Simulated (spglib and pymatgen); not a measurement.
Total pair distribution g(r) of the ideal crystal, all pairs weighted alike, broadened by a Gaussian of σ = 0.08 Å:

(r (Å), g(r)): (2.1, 0.00); (2.2, 0.09); (2.3, 0.79); (2.4, 1.99); (2.5, 2.21); (2.6, 2.47); (2.7, 2.17); (2.8, 2.46); (2.9, 2.92); (3.0, 1.73); (3.1, 0.44); (3.2, 0.23); (3.3, 0.25); (3.4, 0.34); (3.5, 0.45); (3.6, 0.59); (3.7, 1.31); (3.8, 0.89); (3.9, 0.55); (4.0, 0.88); (4.1, 0.77); (4.2, 0.48); (4.3, 0.77); (4.4, 1.32); (4.5, 1.42); (4.6, 1.16); (4.7, 1.09); (4.8, 0.99); (4.9, 1.15); (5.0, 1.14); (5.1, 1.09); (5.2, 1.03); (5.3, 0.98); (5.4, 0.95); (5.5, 0.94); (5.6, 0.92); (5.7, 1.02); (5.8, 1.18); (5.9, 1.50); (6.0, 1.50)

To which candidate does the pair distribution belong?
(A) SbAsPd, P2₁3 (No. 198), a = b = c = 6.2782 Å, α = β = γ = 90.00°
(B) Ni2As3Pd4, Amm2 (No. 38), a = 3.7215 Å, b = 10.7654 Å, c = 6.6632 Å, α = β = γ = 90.00°
(C) NiGe2Pd, Pmc2₁ (No. 26), a = 3.5587 Å, b = 6.0800 Å, c = 5.5904 Å, α = β = γ = 90.00°
(D) Fe3NiAs8, P2/m (No. 10), a = 5.1979 Å, b = 2.9792 Å, c = 11.8768 Å, α = γ = 90.00°, β = 90.07°

B, Ni2As3Pd4, Amm2 (No. 38), a = 3.7215 Å, b = 10.7654 Å, c = 6.6632 Å, α = β = γ = 90.00°

Other candidates: Fe3NiAs8, DFT-relaxed, Materials Project mp-1224768; SbAsPd, DFT-relaxed, Materials Project mp-1219446; NiGe2Pd, DFT-relaxed, Materials Project mp-1220080.

Coordinates from mp-1220078 of the Materials Project (computed, not measured). Analysis: spglib and pymatgen, 0.01 Å.
